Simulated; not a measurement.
Mean-square displacements in composition Al13Cu3, cell Al52Cu12, held well above this temperature first [in the run: mean temperature 930 K (target 890 K); density 3.31 g/cm³; one k-point, which a denser mesh shifts by 0.1 GPa in pressure and 0.07 eV/Å in forces], at 930 K. All values below come from PBEsol (plane waves, PAW).

```tsv
t (ps)	MSD Al (Å²)	MSD Cu (Å²)
0.024	0.045	0.021
0.034	0.083	0.040
0.052	0.158	0.085
0.076	0.243	0.154
0.112	0.328	0.261
0.166	0.442	0.394
0.244	0.564	0.535
0.358	0.722	0.708
0.526	0.908	0.923
0.772	1.15	1.21
1.136	1.54	1.64
1.668	2.19	2.30
2.450	3.05	2.99
3.600	4.17	4.25
```

### Question
Which species diffuse, and with what coefficients (D = slope/6 at long times)?

### Answer
All species diffuse (liquid). D(Al) is roughly 1.7 × 10⁻⁵ cm²/s (± 14 % between four groups of atoms; the run of 6.0 ps is short for it). D(Cu) is roughly 1.7 × 10⁻⁵ cm²/s (± 22 % between four groups of atoms; the run of 6.0 ps is short for it).  (1 Å²/ps = 10⁻⁴ cm²/s; fit over 20 to 60 % of the run; no finite-size correction, which would raise a liquid's D by some tens of per cent).
